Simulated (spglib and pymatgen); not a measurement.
Space group I-42m (No. 121); a = b = 5.5063 Å, c = 10.8352 Å, α = β = γ = 90.00°

```json
[
 {"atom": "Mn", "site": "2a", "symmetry": "-42m", "x": "0.0000", "y": "0.0000", "z": "0.0000"},
 {"atom": "Cu", "site": "4d", "symmetry": "-4..", "x": "0.0000", "y": "0.5000", "z": "0.2500"},
 {"atom": "Sn", "site": "2b", "symmetry": "-42m", "x": "0.0000", "y": "0.0000", "z": "0.5000"},
 {"atom": "S", "site": "8i", "symmetry": "..m", "x": "0.2554", "y": "0.2554", "z": "0.3654"}
]
```

Problem. List all atoms of the conventional cell.

Solution. 16 atoms, in fractional coordinates:

```
atom       x       y       z
----  ------  ------  ------
Mn    0.0000  0.0000  0.0000
Mn    0.5000  0.5000  0.5000
Cu    0.0000  0.5000  0.2500
Cu    0.0000  0.5000  0.7500
Cu    0.5000  0.0000  0.2500
Cu    0.5000  0.0000  0.7500
Sn    0.0000  0.0000  0.5000
Sn    0.5000  0.5000  0.0000
S     0.2446  0.2446  0.8654
S     0.2446  0.7554  0.1346
S     0.2554  0.2554  0.3654
S     0.2554  0.7446  0.6346
S     0.7446  0.2554  0.6346
S     0.7446  0.7446  0.3654
S     0.7554  0.2446  0.1346
S     0.7554  0.7554  0.8654
```

The structure is the DFT-relaxed one (GGA, GGA+U or r2SCAN) of Materials Project entry mp-19722. (spglib and pymatgen; tolerance 0.01 Å.)
